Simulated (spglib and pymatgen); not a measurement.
RbY(SeO₃)₂: one structure

Data:

```xyz
40
Lattice="14.0278 0.0000 0.0000 0.0000 5.8617 0.0000 0.0000 0.0000 8.9503" Properties=species:S:1:pos:R:3 pbc="T T T"
Rb     8.7941     1.4654     8.8769
Rb     5.2338     4.3963     0.0734
Rb    12.2477     4.3963     4.4018
Rb     1.7801     1.4654     4.5485
Y     12.6124     1.4654     7.2569
Y      1.4154     4.3963     1.6934
Y      8.4293     4.3963     2.7818
Y      5.5985     1.4654     6.1686
Se    11.1872     4.3963     0.1575
Se     2.8406     1.4654     8.7928
Se     9.8546     1.4654     4.6327
Se     4.1733     4.3963     4.3176
Se     7.8822     4.3963     6.3977
Se     6.1456     1.4654     2.5526
Se    13.1595     1.4654     1.9225
Se     0.8683     4.3963     7.0278
O     11.1563     5.7415     8.0293
O      2.8715     0.1202     0.9210
O      9.8854     0.1202     3.5542
O      4.1424     5.7415     5.3961
O      4.1424     3.0510     5.3961
O      9.8854     2.8107     3.5542
O      2.8715     2.8107     0.9210
O     11.1563     3.0510     8.0293
O      9.5572     4.3963     0.7590
O      4.4707     1.4654     8.1913
O     11.4846     1.4654     5.2341
O      2.5432     4.3963     3.7162
O      7.0125     5.7444     7.0511
O      7.0153     0.1172     1.8993
O      0.0014     0.1172     2.5759
O     14.0264     5.7444     6.3744
O     14.0264     3.0481     6.3744
O      0.0014     2.8136     2.5759
O      7.0153     2.8136     1.8993
O      7.0125     3.0481     7.0511
O      7.3786     4.3963     4.7634
O      6.6492     1.4654     4.1870
O     13.6631     1.4654     0.2882
O      0.3647     4.3963     8.6621
```

Determine the space group and list the independent atoms.

Orthorhombic, point group mmm, Pearson symbol oP40; the primitive cell holds 40 atoms. Sites, in one of the equivalent choices of origin:

Space group Pnma (No. 62); a = 14.028 Å, b = 5.862 Å, c = 8.950 Å, α = β = γ = 90.00°

```csv
atom,site,symmetry,x,y,z
Rb,4c,.m.,0.1269,0.2500,0.5082
Y,4c,.m.,0.1009,0.7500,0.1892
Se,4c,.m.,0.2025,0.2500,0.9824
Se,4c,.m.,0.4381,0.2500,0.2852
O,8d,1,0.2047,0.0205,0.1029
O,4c,.m.,0.1813,0.7500,0.4152
O,8d,1,0.0001,0.0200,0.2878
O,4c,.m.,0.4740,0.2500,0.4678
```

Structure: Materials Project mp-1195500, relaxed with DFT. (spglib and pymatgen; tolerance 0.01 Å.)
